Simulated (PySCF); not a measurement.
Method: TPSSh-D3(BJ)/def2-TZVP (PySCF). Gas-phase values, no solvent. 

Reference species (SMILES): `[Cl]` (neutral, multiplicity 2).

The dipole moment is 0.00 D.

Changed species: `[AlH2]` (radical fragment; the reference has radical fragment).

Question: Give the shifts of the dipole moment.

Answer: the dipole moment rises by 0.43 D, to 0.43 D.
